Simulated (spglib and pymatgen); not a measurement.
Space group I4/mmm (No. 139); a = b = 4.459 Å, c = 10.296 Å, α = β = γ = 90.00°

| atom | site | symmetry | x | y | z |
|---|---|---|---|---|---|
| Ca | 2a | 4/mmm | 0.0000 | 0.0000 | 0.0000 |
| Ge | 4e | 4mm | 0.0000 | 0.0000 | 0.3816 |
| Au | 4d | -4m2 | 0.0000 | 0.5000 | 0.2500 |

Problem. Generate every atomic position in the conventional cell.

Solution. 10 atoms, in fractional coordinates:

| atom | x | y | z |
|---|---|---|---|
| Ca | 0.0000 | 0.0000 | 0.0000 |
| Ca | 0.5000 | 0.5000 | 0.5000 |
| Ge | 0.0000 | 0.0000 | 0.3816 |
| Ge | 0.0000 | 0.0000 | 0.6184 |
| Ge | 0.5000 | 0.5000 | 0.1184 |
| Ge | 0.5000 | 0.5000 | 0.8816 |
| Au | 0.0000 | 0.5000 | 0.2500 |
| Au | 0.0000 | 0.5000 | 0.7500 |
| Au | 0.5000 | 0.0000 | 0.2500 |
| Au | 0.5000 | 0.0000 | 0.7500 |

Coordinates from mp-7883 of the Materials Project (computed, not measured). (spglib and pymatgen; tolerance 0.01 Å.)
